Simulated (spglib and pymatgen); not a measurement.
```yaml
crystal:
  lattice:
    - [12.62693, 0.00000, 0.00000]
    - [-6.31346, 10.93524, 0.00000]
    - [0.00000, 0.00000, 4.01418]
  atoms:
    - { symbol: Nd, position: [0.00000, 0.18430, 0.50000] }
    - { symbol: Nd, position: [0.18430, 0.00000, 0.50000] }
    - { symbol: Nd, position: [0.81570, 0.81570, 0.50000] }
    - { symbol: Nd, position: [0.66667, 0.33333, 0.00000] }
    - { symbol: Nd, position: [0.33333, 0.66667, 0.00000] }
    - { symbol: P, position: [0.00000, 0.81330, 0.00000] }
    - { symbol: P, position: [0.81330, 0.00000, 0.00000] }
    - { symbol: P, position: [0.18670, 0.18670, 0.00000] }
    - { symbol: P, position: [0.69360, 0.16990, 0.50000] }
    - { symbol: P, position: [0.47630, 0.30640, 0.50000] }
    - { symbol: P, position: [0.83010, 0.52370, 0.50000] }
    - { symbol: P, position: [0.16990, 0.69360, 0.50000] }
    - { symbol: P, position: [0.30640, 0.47630, 0.50000] }
    - { symbol: P, position: [0.52370, 0.83010, 0.50000] }
    - { symbol: P, position: [0.00000, 0.37430, 0.00000] }
    - { symbol: P, position: [0.37430, 0.00000, 0.00000] }
    - { symbol: P, position: [0.62570, 0.62570, 0.00000] }
    - { symbol: Ru, position: [0.00000, 0.55480, 0.00000] }
    - { symbol: Ru, position: [0.55480, 0.00000, 0.00000] }
    - { symbol: Ru, position: [0.44520, 0.44520, 0.00000] }
    - { symbol: Ru, position: [0.00000, 0.71560, 0.50000] }
    - { symbol: Ru, position: [0.71560, 0.00000, 0.50000] }
    - { symbol: Ru, position: [0.28440, 0.28440, 0.50000] }
    - { symbol: Ru, position: [0.80630, 0.18420, 0.00000] }
    - { symbol: Ru, position: [0.37790, 0.19370, 0.00000] }
    - { symbol: Ru, position: [0.81580, 0.62210, 0.00000] }
    - { symbol: Ru, position: [0.18420, 0.80630, 0.00000] }
    - { symbol: Ru, position: [0.19370, 0.37790, 0.00000] }
    - { symbol: Ru, position: [0.62210, 0.81580, 0.00000] }
    - { symbol: Ru, position: [0.87520, 0.36580, 0.50000] }
    - { symbol: Ru, position: [0.49060, 0.12480, 0.50000] }
    - { symbol: Ru, position: [0.63420, 0.50940, 0.50000] }
    - { symbol: Ru, position: [0.36580, 0.87520, 0.50000] }
    - { symbol: Ru, position: [0.12480, 0.49060, 0.50000] }
    - { symbol: Ru, position: [0.50940, 0.63420, 0.50000] }
    - { symbol: Ru, position: [0.00000, 0.00000, 0.00000] }
```

Task: Determine the space group and list the independent atoms.

Result: Hexagonal, point group -6m2, Pearson symbol hP36; the primitive cell holds 36 atoms. Sites, in one of the equivalent choices of origin:

Space group P-62m (No. 189); a = b = 12.6269 Å, c = 4.0142 Å, α = β = 90.00°, γ = 120.00°

| atom | site | symmetry | x | y | z |
|---|---|---|---|---|---|
| Nd | 3g | m2m | 0.8157 | 0.8157 | 0.5000 |
| Nd | 2c | -6.. | 0.3333 | 0.6667 | 0.0000 |
| P | 3f | m2m | 0.1867 | 0.1867 | 0.0000 |
| P | 6k | m.. | 0.3064 | 0.4763 | 0.5000 |
| P | 3f | m2m | 0.0000 | 0.3743 | 0.0000 |
| Ru | 3f | m2m | 0.0000 | 0.5548 | 0.0000 |
| Ru | 3g | m2m | 0.2844 | 0.2844 | 0.5000 |
| Ru | 6j | m.. | 0.1937 | 0.3779 | 0.0000 |
| Ru | 6k | m.. | 0.1248 | 0.4906 | 0.5000 |
| Ru | 1a | -62m | 0.0000 | 0.0000 | 0.0000 |

The structure is the DFT-relaxed one (GGA, GGA+U or r2SCAN) of Materials Project entry mp-1202750. Worked out with spglib and pymatgen to 0.01 Å.
